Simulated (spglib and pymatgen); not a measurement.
# TaGe2: a form to analyse

```
TaGe2
1.0
    4.97482     0.00000     0.00000
   -2.48741     4.30832     0.00000
    0.00000     0.00000     6.74162
Ta Ge
3 6
Direct
  0.50000   0.00000   0.50000
  0.50000   0.50000   0.83333
  0.00000   0.50000   0.16667
  0.16379   0.32757   0.50000
  0.83621   0.16379   0.83333
  0.67243   0.83621   0.16667
  0.83621   0.67243   0.50000
  0.16379   0.83621   0.83333
  0.32757   0.16379   0.16667
```

Give the reciprocal lattice vectors (with 2π) and the volume of the Brillouin zone.

rows in 1/Å:
```
1.2630  0.7292  0.0000
0.0000  1.4584  0.0000
0.0000  0.0000  0.9320
```

Zone volume 1.717 Å⁻³.

Reduce the Γ-centred 12×12×6 Monkhorst–Pack mesh by symmetry and time reversal: how many points are left?

76 of 864.

Which high-symmetry points and path would a band plot use?

This is not unique; one that fits is the path of Hinuma et al. (seekpath, lattice type hP2): Γ–M, M–K, K–Γ, Γ–A, A–L, L–H, H–A, L–M, H–K.

```csv
point,k1,k2,k3
Γ,0.0000,0.0000,0.0000
M,0.5000,0.0000,0.0000
K,0.3333,0.3333,0.0000
A,0.0000,0.0000,0.5000
L,0.5000,0.0000,0.5000
H,0.3333,0.3333,0.5000
```

Structure: Materials Project mp-7558, relaxed with DFT. By spglib and pymatgen, symprec 0.01 Å.
